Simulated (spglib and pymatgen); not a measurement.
# TcIr: a form to analyse

An unreduced description of a crystal follows.

```xyz
2
Lattice="0.9377 4.2460 -0.2498 -3.5112 -3.7237 -0.5322 -2.8587 -3.7112 2.1288" Properties=species:S:1:pos:R:3 pbc="T T T"
Ir    -2.4574    -1.6960     0.3396
Tc    -3.3491    -3.6366     1.9779
```

### Question
What is the symmetry of this crystal? Give space group, standard cell and sites.

### Answer
Hexagonal, point group -6m2, Pearson symbol hP2; the primitive cell holds 2 atoms. Sites, in one of the equivalent choices of origin:

Space group P-6m2 (No. 187); a = 2.7399 Å, b = 2.7399 Å, c = 4.3555 Å, α = 90.00°, β = 90.00°, γ = 120.00°

```csv
atom,site,symmetry,x,y,z
Tc,1a,-6m2,0.0000,0.0000,0.0000
Ir,1d,-6m2,0.3333,0.6667,0.5000
```

Coordinates from mp-1217409 of the Materials Project (computed, not measured). (spglib and pymatgen; tolerance 0.01 Å.)
